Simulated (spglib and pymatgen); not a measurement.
**Mg$_{13}$Al$_{16}$ in I-43m**

Space group I-43m (No. 217); a = 10.4234 Å, b = 10.4234 Å, c = 10.4234 Å, α = 90.00°, β = 90.00°, γ = 90.00°

| atom | site | symmetry | x | y | z |
|---|---|---|---|---|---|
| Mg | 24g | ..m | 0.1425 | 0.1425 | 0.4551 |
| Mg | 2a | -43m | 0.0000 | 0.0000 | 0.0000 |
| Al | 24g | ..m | 0.0904 | 0.0904 | 0.7239 |
| Al | 8c | .3m | 0.1717 | 0.1717 | 0.1717 |

Problem. How many optical modes are there at Γ, of which symmetry, and which show in IR and Raman spectra?

Solution. Point group -43m, 29 atoms in the primitive cell, 87 modes. Γ = 5A1 + 2A2 + 7E + 9T1 + 13T2. Acoustic: T2. IR active: 12T2. Raman active: 5A1 + 7E + 12T2. Silent: 2A2 + 9T1. (Labels as in phonopy's character tables, standard setting.)

The structure is the DFT-relaxed one (GGA, GGA+U or r2SCAN) of Materials Project entry mp-1194114. Analysis: spglib and pymatgen, 0.01 Å.
